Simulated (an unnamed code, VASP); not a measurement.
## Si5Ge3 in two plane-wave programs

Aim: how closely do two programs agree when they are given the same cell, functional and k mesh? The cell is invented: Ordered cell of the SiGe line on the Si structure. It may not be a known or stable phase.

Calculated with the unnamed code; plane waves, with VASP 6.6.1 beside it; single point at PBEsol and single point at LDA.

**1. Starting point**

Symmetry: P-43m, No. 215, cubic system. The conventional cell has a = 5.518 Å, b = 5.518 Å, c = 5.518 Å, α = 90.00°, β = 90.00°, γ = 90.00°. Ge has 4 Si at 2.39 Å nearest. Nearest to Si lie 3 Ge at 2.39 Å and 1 Si at 2.39 Å. Nearest to Si lie 4 Si at 2.39 Å. Ordered cell of the SiGe line on the Si structure. Farther neighbours are not listed.

**2. VASP: single point, PBEsol**

A single point gives forces, pressure and levels at one fixed geometry, so differences don't come from the geometry; what else differs is listed under the comparison.

Lines of VASP's logs that name or quote its potential files are left out.

File INCAR:

```
SYSTEM = Si5Ge3
PREC = Accurate
ENCUT = 410
EDIFF = 1E-05
NELM = 100
ISMEAR = 0
SIGMA = 0.05
LREAL = .FALSE.
ALGO = Normal
GGA = PS
NBANDS = 39
LORBIT = 11
LWAVE = .FALSE.
LCHARG = .FALSE.
KPAR = 8
NCORE = 2
```

File POSCAR:

```
Si5Ge3
1.0
    5.5182258800      0.0000000000      0.0000000000
    0.0000000000      5.5182258800      0.0000000000
    0.0000000000      0.0000000000      5.5182258800
Ge Si
3 5
Direct
    0.5000000000      0.0000000000      0.5000000000
    0.5000000000      0.5000000000      0.0000000000
    0.0000000000      0.0000000000      0.0000000000
    0.2500000000      0.2500000000      0.2500000000
    0.2500000000      0.7500000000      0.7500000000
    0.7500000000      0.2500000000      0.7500000000
    0.0000000000      0.5000000000      0.5000000000
    0.7500000000      0.7500000000      0.2500000000
```

File KPOINTS:

```
Automatic mesh
0
Gamma
4 4 4
0 0 0
```

Potentials, in the order of the species: Ge_d and Si (PBE family, release 64).

Launch:

```bash
$ mpirun -np 16 vasp_std
```

Numbers of over 12 decimals in the logs are rounded to 6 here.

Log:

```text
[banner, memory and clock lines left out]
running   16 mpi-ranks, on    1 nodes
 distrk:  each k-point on    2 cores,    8 groups
 distr:  one band on    2 cores,    1 groups

 POSCAR found type information on POSCAR GeSi
 POSCAR found :  2 types and       8 ions
|                                                                             |
|               ----> ADVICE to this user running VASP <----                  |
|                                                                             |
|     You enforced a specific xc type in the INCAR file but a different       |
|     [... a line on the potential file left out ...]
|     I HOPE YOU KNOW WHAT YOU ARE DOING!                                     |
|                                                                             |

 LDA part: xc-table for (Slater+PW92), standard interpolation
 POSCAR, INCAR and KPOINTS ok, starting setup
 FFT: planning ... GRIDC
 FFT: planning ... GRID_SOFT
 FFT: planning ... GRID
 WAVECAR not read
 entering main loop
       N       E                     dE             d eps       ncg     rms          rms(c)
DAV:   1     0.515395790915E+03    0.51540E+03   -0.25158E+04   937   0.268E+03
DAV:   2     0.500875136814E+02   -0.46531E+03   -0.44369E+03   780   0.768E+02
DAV:   3    -0.389093716976E+02   -0.88997E+02   -0.86235E+02   919   0.179E+02
DAV:   4    -0.440398450068E+02   -0.51305E+01   -0.50981E+01   938   0.491E+01
DAV:   5    -0.441713762541E+02   -0.13153E+00   -0.13143E+00   960   0.848E+00    0.862E+00
DAV:   6    -0.436566794238E+02    0.51470E+00   -0.25434E-01   908   0.285E+00    0.508E+00
DAV:   7    -0.434056456825E+02    0.25103E+00   -0.43009E-01   865   0.319E+00    0.322E-01
DAV:   8    -0.434098107482E+02   -0.41651E-02   -0.38929E-02   954   0.182E+00    0.164E-01
DAV:   9    -0.434102624863E+02   -0.45174E-03   -0.13970E-03   980   0.288E-01    0.106E-01
DAV:  10    -0.434104161150E+02   -0.15363E-03   -0.16717E-04   838   0.686E-02    0.435E-02
DAV:  11    -0.434104492092E+02   -0.33094E-04   -0.40540E-05   791   0.301E-02    0.694E-03
DAV:  12    -0.434104501726E+02   -0.96339E-06   -0.53288E-06   551   0.228E-02
   1 F= -.43410450E+02 E0= -.43410450E+02  d E =-.254089E-11
```

From OUTCAR (step 2):

```text
ion  position               nearest neighbor table
   1  0.500  0.000  0.500-   4 2.39   5 2.39   6 2.39   8 2.39
   2  0.500  0.500  0.000-   4 2.39   5 2.39   6 2.39   8 2.39
   3  0.000  0.000  0.000-   4 2.39   5 2.39   6 2.39   8 2.39
   4  0.250  0.250  0.250-   1 2.39   2 2.39   3 2.39   7 2.39
   5  0.250  0.750  0.750-   1 2.39   2 2.39   3 2.39   7 2.39
   6  0.750  0.250  0.750-   1 2.39   2 2.39   3 2.39   7 2.39
   7  0.000  0.500  0.500-   4 2.39   5 2.39   6 2.39   8 2.39
   8  0.750  0.750  0.250-   1 2.39   2 2.39   3 2.39   7 2.39

  LATTYP: Found a simple cubic cell.
 ALAT       =     5.5182258800

 Subroutine GETGRP returns: Found 24 space group operations
 (whereof  8 operations were pure point group operations)

The static configuration has the point symmetry D_2d.
 The point group associated with its full space group is T_d .

 Found     10 irreducible k-points:

   k-points           NKPTS =     10   k-points in BZ     NKDIM =     10   number of bands    NBANDS=     39

   dimension x,y,z NGX =    36 NGY =   36 NGZ =   36
   dimension x,y,z NGXF=    72 NGYF=   72 NGZF=   72

   ENCUT  =  410.0 eV  30.13 Ry    5.49 a.u.   9.11  9.11  9.11*2*pi/ulx,y,z

   NELECT =      62.0000    total number of electrons

 k-points in reciprocal lattice and weights: Automatic mesh
   0.00000000  0.00000000  0.00000000       0.016
   0.25000000  0.00000000  0.00000000       0.094
   0.50000000  0.00000000  0.00000000       0.047
   0.25000000  0.25000000  0.00000000       0.188
   0.50000000  0.25000000  0.00000000       0.188
   0.50000000  0.50000000  0.00000000       0.047
   0.25000000  0.25000000  0.25000000       0.125
   0.50000000  0.25000000  0.25000000       0.188
   0.50000000  0.50000000  0.25000000       0.094
   0.50000000  0.50000000  0.50000000       0.016

 average (electrostatic) potential at core
       1 -73.2077       2 -73.2077       3 -73.2077       4 -83.7755       5 -83.7755
       6 -83.7755       7 -83.6015       8 -83.7755

 E-fermi :   5.6398

 k-point     1 :       0.0000    0.0000    0.0000
  band No.  band energies     occupation
    ...
     27       2.4528      2.00000
     28       2.4528      2.00000
     29       5.4112      2.00000
     30       5.4112      2.00000
     31       5.4112      2.00000
     32       5.8647      0.00000
     33       5.8647      0.00000
     34       6.0939      0.00000
     35       6.1832      0.00000
     36       6.1832      0.00000
    ...

 k-point     2 :       0.2500    0.0000    0.0000
  band No.  band energies     occupation
    ...
     27       2.7041      2.00000
     28       2.7041      2.00000
     29       3.7631      2.00000
     30       4.5696      2.00000
     31       4.5696      2.00000
     32       5.9154      0.00000
     33       6.8961      0.00000
     34       7.1443      0.00000
     35       7.2619      0.00000
     36       7.3474      0.00000
    ...

 k-point     3 :       0.5000    0.0000    0.0000
  band No.  band energies     occupation
    ...
     27       1.5939      2.00000
     28       3.4231      2.00000
     29       3.4231      2.00000
     30       3.4710      2.00000
     31       3.4710      2.00000
     32       6.3588      0.00000
     33       6.4802      0.00000
     34       8.3985      0.00000
     35       8.4215      0.00000
     36       9.6594      0.00000
    ...

  Total       -0.4055019     -0.4055019     -0.4055019     -0.0000000      0.0000000      0.0000000
  in kB       -3.8663845     -3.8663845     -3.8663845     -0.0000000      0.0000000      0.0000000
  external PRESSURE =      -3.8663845 kB  Pullay stress =       0.0000000 kB

  energy-cutoff  :      410.00
  volume of cell :      168.03
      direct lattice vectors                 reciprocal lattice vectors
     5.518225880  0.000000000  0.000000000     0.181217663  0.000000000  0.000000000
     0.000000000  5.518225880  0.000000000     0.000000000  0.181217663  0.000000000
     0.000000000  0.000000000  5.518225880     0.000000000  0.000000000  0.181217663

 POSITION                                       TOTAL-FORCE (eV/Angst)
 -----------------------------------------------------------------------------------
      2.75911      0.00000      2.75911        -0.000000     -0.000000     -0.000000
      2.75911      2.75911      0.00000         0.000000     -0.000000     -0.000000
      0.00000      0.00000      0.00000         0.000000      0.000000     -0.000000
      1.37956      1.37956      1.37956        -0.221032      0.221032      0.221032
      1.37956      4.13867      4.13867        -0.221032     -0.221032     -0.221032
      4.13867      1.37956      4.13867         0.221032      0.221032     -0.221032
      0.00000      2.75911      2.75911        -0.000000     -0.000000     -0.000000
      4.13867      4.13867      1.37956         0.221032     -0.221032      0.221032
 -----------------------------------------------------------------------------------
    total drift:                                0.000000      0.000000      0.000000

  FREE ENERGIE OF THE ION-ELECTRON SYSTEM (eV)
  ---------------------------------------------------
  free  energy   TOTEN  =       -43.4104501726 eV

  energy  without entropy=      -43.4104501726  energy(sigma->0) =      -43.41045017

 total charge
# of ion       s       p       d       tot
------------------------------------------
    1        1.110   1.360  10.030  12.500
    2        1.110   1.360  10.030  12.500
    3        1.110   1.360  10.030  12.500
    4        0.758   0.899   0.000   1.657
    5        0.758   0.899   0.000   1.657
    6        0.758   0.899   0.000   1.657
    7        0.752   0.910   0.000   1.662
    8        0.758   0.899   0.000   1.657
--------------------------------------------------
tot          7.113   8.587  30.091  45.791

[... 3 further parts left out ...]
```

The run ends at a pressure of -0.39 GPa, with forces up to 0.38 eV/Å.

**3. The unnamed code: single point, PBEsol**

The unnamed code runs on its default PAW (the set named soft_2) files.

The same cell, functional, mesh and smearing now go to the unnamed code, which takes its cutoff from its data sets.

File input.yaml:

```yaml
crystal:
  lattice:
    - [5.51822588, 0.0, 0.0]
    - [0.0, 5.51822588, 0.0]
    - [0.0, 0.0, 5.51822588]
  atoms:
    - { symbol: Ge, position: [0.5, 0.0, 0.5] }
    - { symbol: Ge, position: [0.5, 0.5, 0.0] }
    - { symbol: Ge, position: [0.0, 0.0, 0.0] }
    - { symbol: Si, position: [0.25, 0.25, 0.25] }
    - { symbol: Si, position: [0.25, 0.75, 0.75] }
    - { symbol: Si, position: [0.75, 0.25, 0.75] }
    - { symbol: Si, position: [0.0, 0.5, 0.5] }
    - { symbol: Si, position: [0.75, 0.75, 0.25] }
hamiltonian:
  xc: pbesol
  pseudopotentials: { kind: paw }
kpoints:
  mp_grid: { grid: [4, 4, 4] }
scf:
  occupations: { method: gaussian, width: 0.05 }
  n_extra_bands: 6
output:
  forces: true
  stress: true
  eigenvalues: true
```

Launch:

```bash
$ dft run input.yaml --threads 4 --pin off --max-ram 9216MiB --backend cpu --events-out ev --progress --plain --runs-dir out
```

Log:

```text
scf.n_extra_bands = 6 over 31 filled bands (N_el = 62.0): the run solves 37 bands
Engine: dft, x86_64-unknown-linux-gnu
Pseudopotentials: kind: paw
Pseudopotential: Ge, paw, valence charge 14, recommended cutoff 420 eV (normal), Ge.paw
Pseudopotential: Si, paw, valence charge 4, recommended cutoff 420 eV (normal), Si.paw
Functional definition: PBEsol
  exchange = pbesol_x
  correlation = pbesol_c
Crystal: 8 atoms, lattice volume = 168.034 Å³
Basis set: ecut = 420 eV, 3287 PW (Γ), exchange–correlation on 80×80×80 points (8 copies of the dense FFT grid, shifted against one another)
Bands: 37, of which v1, the nominal top of the filled ones, is band 31 counted from 1 (30 counted from 0)
Symmetry: 24 space group operations
Space group: P-43m (ITA 215), of the structure as read, at distance tolerance 5.5e-5 Å
k-points: 10 of 64 (time reversal used)
Non-local potential: Ge, projectors of the file, l = 0: 2, l = 1: 2, l = 2: 3, l = 3: 1
Non-local potential: Si, projectors of the file, l = 0: 2, l = 1: 2, l = 2: 2
PAW form: soft (Blöchl's): semilocal exchange-correlation on the pseudo side does not see the compensation charge
PAW frozen core: Ge, regenerated for the run's functional, and the local potential with it (the file was generated under x = pbe(κ = 0.804, μ = 0.219515), c = pbe(β = 0.066725))
PAW frozen core: Si, regenerated for the run's functional, and the local potential with it (the file was generated under x = pbe(κ = 0.804, μ = 0.219515), c = pbe(β = 0.066725))
PAW one-centre angular grid: Ge, 590 points (default); XC on 64 Gauss nodes
PAW one-centre angular grid: Si, 110 points (default); XC on 64 Gauss nodes
Initial density: superposition of atomic densities (neutral atoms: chi_scale 0, normalization atom), corrected by the library's trained network
Initial wavefunctions: pseudopotential atomic-orbital guess
Functional: x = pbesol(κ = 0.804, μ = 0.123457), c = pbesol(β = 0.046)
SCF iter   1: F=—  HF=-15867.805747 eV  |F-HF|=—  |Δ(HF+E_count)|=         —  Δρ=2.73e-3  dr2=1.59e-2  ethr=1.77e-3  ⟨swp⟩=6.2  Hψ=1516  notcnv=0
preconditioner: auto → Resta (q_TF=auto, 2.311 Å⁻¹)  ε∞=5.5  [insulator: Δε(μ)=0.439 eV  Ē_g=7.678 eV  σ=0.050 eV  W_gap=1.00  n_scr=32 (ndim 8)  ℏωp=16.2 eV  f_vac=0.000  D(μ)=0.00/eV (n_scr^D=0)  ε∞_Penn≈5.5]
SCF iter   2: F=—  HF=-15867.801013 eV  |F-HF|=—  |Δ(HF+E_count)|=   4.73e-3  Δρ=1.65e-3  dr2=5.73e-3  ethr=2.56e-5  ⟨swp⟩=1.6  Hψ=488  notcnv=0  defer=1
SCF iter   3: F=—  HF=-15867.800349 eV  |F-HF|=—  |Δ(HF+E_count)|=   6.65e-4  Δρ=5.80e-4  dr2=2.94e-4  ethr=9.24e-6  ⟨swp⟩=2.0  Hψ=663  notcnv=0  defer=1
SCF iter   4: F=—  HF=-15867.800082 eV  |F-HF|=—  |Δ(HF+E_count)|=   2.67e-4  Δρ=1.94e-4  dr2=8.52e-5  ethr=4.74e-7  ⟨swp⟩=2.0  Hψ=658  notcnv=0  defer=1
SCF iter   5: F=—  HF=-15867.800056 eV  |F-HF|=—  |Δ(HF+E_count)|=   2.58e-5  Δρ=6.52e-5  dr2=8.43e-6  ethr=1.37e-7  ⟨swp⟩=3.0  Hψ=663  notcnv=0  defer=1
SCF iter   6: F=—  HF=-15867.800061 eV  |F-HF|=—  |Δ(HF+E_count)|=   4.57e-6  Δρ=1.40e-5  dr2=2.56e-7  ethr=1.36e-8  ⟨swp⟩=2.0  Hψ=663  notcnv=0  defer=1
SCF iter   7: F=-15867.800061 eV  HF=-15867.800061 eV  |F-HF|=1.84e-10  |Δ(HF+E_count)|=   4.42e-7  Δρ=3.11e-6  dr2=8.92e-9  ethr=1.61e-10  ⟨swp⟩=8.8  Hψ=1524  notcnv=0
SCF 1 converged in 7 iterations: F = -15867.800061 eV  dr2 = 8.92e-9
  greatest PAW one-centre occupation: 0.998 electrons in one spin orbital (limit 2), on the Ge atom at site 2 (counted from 0), in its partial waves of l = 2
SCF converged after 7 iterations
Free energy (F): -15867.800061 eV
Harris-Foulkes:  -15867.800061 eV  (|F-HF|=1.84e-10)
Internal energy: -15867.800061 eV  (E = F + TS)
E sigma→0 (E₀):  -15867.800061 eV
Fermi energy:    7.319843 eV
--- Per-component energies (eV) ---
  E_band       = -458.572236
  E_kinetic    = 535.804971
  E_local      = -8424.856531  (includes V_loc(G=0)·N_el)
  E_nonlocal   = 1391.932172
  E_hartree    = 3711.208686
  E_xc         = -498.217063
  E_vxc        = -428.326675  (∫ρ·V_xc dr)
  E_paw        = -8433.555789  (= ΣΔE_a)
  E_vpaw       = -955.551050  (= ΣTr[D̂ρ^β])
  E_aug_tail   = 0.000760  (compensation charges beyond the density's cutoff)
  E_ewald      = -4153.028879
  E_core_change = 2.911612  (= ΣΔE_core)
  E_smearing   = -0.000000  (= −TS)
  E_closure    = 0.000000  (closes the sum)
  Σ components = -15867.800061   (vs F -15867.800061, Δ=0.00e0)
--- Forces (eV/Å), atoms counted from 1 ---
  atom   1  Ge    -0.00000000     0.00000000    -0.00000000
  atom   2  Ge    -0.00000000     0.00000000     0.00000000
  atom   3  Ge    -0.00000000     0.00000000     0.00000000
  atom   4  Si    -0.22688354     0.22688354     0.22688354
  atom   5  Si    -0.22688354    -0.22688354    -0.22688354
  atom   6  Si     0.22688354     0.22688354    -0.22688354
  atom   7  Si    -0.00000000    -0.00000000     0.00000000
  atom   8  Si     0.22688354    -0.22688354     0.22688354
  max |Σ_I F_I| component: 1.11e-16 eV/Å
--- Stress (GPa, compression-positive) ---
       -0.257783      -0.000000       0.000000
        0.000000      -0.257783      -0.000000
        0.000000      -0.000000      -0.257783
  P = ⅓ Tr σ = -0.2578 GPa (-2.578 kbar)
--- Band table (eV; the first three rows and the last of 10) ---
  k-point 0: bands = [... 27 lower, 4.1344, 7.0916, 7.0916, 7.0916, 7.5459, 7.5459, 7.7729, 7.8606, ... 2 higher]
  k-point 1: bands = [... 27 lower, 4.3851, 5.4407, 6.2500, 6.2500, 7.5947, 8.5746, 8.8245, 8.9402, ... 2 higher]
  k-point 2: bands = [... 27 lower, 5.1037, 5.1037, 5.1520, 5.1520, 8.0382, 8.1576, 10.0747, 10.0967, ... 2 higher]
  k-point 9: bands = [... 27 lower, 5.8142, 5.8387, 5.8387, 5.8387, 7.9572, 7.9572, 7.9572, 8.3996, ... 2 higher]
```

Run time: 1.2 s. Hardware: 4 threads of Intel Xeon 6975P-C (Granite Rapids), shared host; peak memory 0.49 GiB; 3.3 s of CPU time.

In the SCF lines HF is the Harris–Foulkes energy and dr2 the Hartree energy of the density residual, in eV; the loop may stop once dr2 is under the threshold and the program's other checks hold. Hψ counts applications of the Hamiltonian.

The run ends at a pressure of -0.26 GPa, with forces up to 0.39 eV/Å.

**4. Differences**

Known differences besides the PAW data sets themselves: the cutoff is 420 eV in the unnamed code and 410 eV in VASP; the unnamed code makes its cores anew for this functional, VASP keeps those of its PBE data sets; VASP leaves aspherical gradient terms in its spheres out (LASPH is not set), the unnamed code keeps them. Total energies have different zeros and are not compared.

Compared:

```
              quantity  unnamed  VASP  difference
        pressure (GPa)   -0.26  -0.39       +0.13
gap on the k mesh (eV)   0.454  0.454      +0.001
```

Forces (eV/Å; atoms numbered as in POSCAR):

| atom | unnamed code x, y, z | VASP x, y, z |
| --- | --- | --- |
| Ge1 | 0.000, 0.000, 0.000 | 0.000, 0.000, 0.000 |
| Ge2 | 0.000, 0.000, 0.000 | 0.000, 0.000, 0.000 |
| Ge3 | 0.000, 0.000, 0.000 | 0.000, 0.000, 0.000 |
| Si4 | -0.227, 0.227, 0.227 | -0.221, 0.221, 0.221 |
| Si5 | -0.227, -0.227, -0.227 | -0.221, -0.221, -0.221 |
| Si6 | 0.227, 0.227, -0.227 | 0.221, 0.221, -0.221 |
| Si7 | 0.000, 0.000, 0.000 | 0.000, 0.000, 0.000 |
| Si8 | 0.227, -0.227, 0.227 | 0.221, -0.221, 0.221 |

The forces differ by 4.1 meV/Å r.m.s., which is 2.6 % of the r.m.s. force of 0.16 eV/Å (both taken over all components). The unnamed code's pressure holds a Pulay correction of 0.03 GPa; VASP's holds none.

**5. Further runs**

An all-electron run, which needs no data sets, serves as referee.

```csv
run,r.m.s. force difference (meV/Å)
as above,4.1
The unnamed code's all-electron LAPW method,4.3
```

The further unnamed-code run took 13 s on 4 threads of Intel Xeon 6975P-C (Granite Rapids), shared host.

(Continued in part 2 of 2.)

[Lines on the potential files, build, host, timing and source positions are cut from VASP's logs without a mark.]

[Logs are printed without paths, hosts, clocks, repeated set-up lines and the standing remarks that a program may print on its own settings, such as how far it seeks lower states.]

[Hosts, paths, dates, database ids (printed as entryN), source tags and the programs' standing remarks are cut or masked in the printed files.]
